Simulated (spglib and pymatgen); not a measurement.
Simulated powder pattern, Fe Kα, λ = 1.93735 Å (kinematic, ideal powder, no thermal factors, no anomalous dispersion; the 14 strongest lines at most, above 1 %, up to 2θ = 90°):

```json
[
 {"2θ (°)": "22.43", "I/Imax (%)": "93"},
 {"2θ (°)": "32.85", "I/Imax (%)": "69"},
 {"2θ (°)": "34.27", "I/Imax (%)": "100"},
 {"2θ (°)": "41.02", "I/Imax (%)": "16"},
 {"2θ (°)": "45.36", "I/Imax (%)": "13"},
 {"2θ (°)": "48.60", "I/Imax (%)": "18"},
 {"2θ (°)": "51.69", "I/Imax (%)": "28"},
 {"2θ (°)": "52.34", "I/Imax (%)": "25"},
 {"2θ (°)": "68.73", "I/Imax (%)": "17"},
 {"2θ (°)": "68.87", "I/Imax (%)": "16"},
 {"2θ (°)": "69.41", "I/Imax (%)": "18"},
 {"2θ (°)": "69.82", "I/Imax (%)": "15"},
 {"2θ (°)": "72.21", "I/Imax (%)": "24"},
 {"2θ (°)": "89.36", "I/Imax (%)": "17"}
]
```

**Question.** Which structure gives this pattern?
(A) LiFeF4, C2/m (No. 12), a = 12.8385 Å, b = 3.9228 Å, c = 6.6093 Å, α = γ = 90.00°, β = 108.42°
(B) LiFeF4, P2/c (No. 13), a = 4.5899 Å, b = 5.5365 Å, c = 4.9491 Å, α = γ = 90.00°, β = 90.90°
(C) LiFeF4, P2/c (No. 13), a = 5.5203 Å, b = 5.6248 Å, c = 5.4720 Å, α = γ = 90.00°, β = 118.12°
(D) LiFeF4, P2₁/c (No. 14), a = 5.4751 Å, b = 4.6596 Å, c = 5.5572 Å, α = γ = 90.00°, β = 114.53°

**Answer.** D, LiFeF4, P2₁/c (No. 14), a = 5.4751 Å, b = 4.6596 Å, c = 5.5572 Å, α = γ = 90.00°, β = 114.53°

Other candidates: LiFeF4, DFT-relaxed, Materials Project mp-1176693; LiFeF4, DFT-relaxed, Materials Project mp-2411702; LiFeF4, DFT-relaxed, Materials Project mp-755554.

The structure is the DFT-relaxed one (GGA, GGA+U or r2SCAN) of Materials Project entry mp-776164. (spglib and pymatgen; tolerance 0.01 Å.)
